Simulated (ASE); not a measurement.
Li (bcc), cell Li54, begun in the crystal structure [in the run: it stayed crystalline; mean temperature 295 K (target 300 K); density 0.55 g/cm³]. 

### Question
Sketch as numbers the mass-weighted velocity spectrum (vibrational or phonon density of states, unit area over THz) that ASE with the machine-learned potential CHGNet 0.3.0 gives.

### Answer

```tsv
f (THz)	total
0.4	0.001
1.4	0.030
2.4	0.049
3.3	0.092
4.3	0.21
5.3	0.11
6.3	0.13
7.3	0.20
8.2	0.13
9.2	0.056
10.2	0.012
11.2	0.007
12.1	0.004
13.1	0.002
```
Each row is the mean over a bin 1.0 THz wide; the run resolves 0.9 THz. So small a cell holds few wavevectors, so the spectrum is spikier than the bulk's.
